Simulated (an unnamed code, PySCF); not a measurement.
Gas-phase reaction in SMILES: NC1CCCCC1 → [NH]C1CCCCC1 + H atom (the H-N bond at the site shown breaks; other sites are not compared here)
Geometries: B3LYP-D3(BJ)/def2-TZVP minima from the unnamed code, one conformer each, not searched for the lowest. Frequencies are from the unnamed code or PySCF.
Geometry of the first species:
```xyz
20

C     -1.8937     0.1557     0.0009
C     -1.2277    -1.2159     0.1234
C      0.1906    -1.0968     0.6822
C      1.0496    -0.1478    -0.1516
C      0.3808     1.2213    -0.2608
C     -1.0364     1.1162    -0.8253
N      2.3675    -0.0029     0.4704
H     -2.0382     0.5751     1.0027
H     -2.8870     0.0563    -0.4439
H     -1.8258    -1.8732     0.7590
H     -1.1913    -1.6875    -0.8651
H      0.6653    -2.0821     0.7260
H      0.1600    -0.7146     1.7075
H      1.1142    -0.5674    -1.1701
H      0.3554     1.6673     0.7386
H      0.9905     1.8811    -0.8861
H     -0.9907     0.7581    -1.8598
H     -1.4994     2.1052    -0.8593
H      2.9592     0.6063    -0.0837
H      2.8356    -0.9005     0.5292
```

Wanted: bond dissociation energy (enthalpy at 298 K, with B3LYP-D3(BJ) rigid-rotor harmonic-oscillator terms), in kcal/mol. Cores are frozen in the correlated levels unless marked. Open shells are spin-unrestricted. No spin-orbit coupling. No relativistic terms. CBS(X,Y): correlation extrapolated as X^-3; Hartree-Fock from the larger set. [CCSD(T)-MP2]/basis is that difference in the basis named.

```json
[
 {"level": "revPBE-D3(BJ)/def2-TZVPD", "program": "unnamed code + dftd3", "bond dissociation energy (kcal/mol)": "94.0"},
 {"level": "B97M-V/def2-TZVPD", "program": "unnamed code", "bond dissociation energy (kcal/mol)": "97.1"},
 {"level": "PBE0-D3(BJ)/def2-TZVP", "program": "unnamed code + dftd3", "bond dissociation energy (kcal/mol)": "96.2"},
 {"level": "PBE0-D3(BJ)/def2-TZVPD", "program": "unnamed code + dftd3", "bond dissociation energy (kcal/mol)": "___"},
 {"level": "PBE0-D4/def2-TZVP", "program": "unnamed code + dftd4", "bond dissociation energy (kcal/mol)": "96.2"},
 {"level": "B2GP-PLYP-D4/def2-TZVPD", "program": "unnamed code + dftd4", "bond dissociation energy (kcal/mol)": "___"},
 {"level": "RI-MP2/CBS(cc-pVTZ,cc-pVQZ)+[CCSD(T)-MP2]/cc-pVTZ", "program": "unnamed code", "bond dissociation energy (kcal/mol)": "___"}
]
```

### Question
Some entries are withheld; supply them.

### Answer

- PBE0-D3(BJ)/def2-TZVPD, bond dissociation energy (kcal/mol): 96.4
- B2GP-PLYP-D4/def2-TZVPD, bond dissociation energy (kcal/mol): 98.3
- RI-MP2/CBS(cc-pVTZ,cc-pVQZ)+[CCSD(T)-MP2]/cc-pVTZ, bond dissociation energy (kcal/mol): 101.7
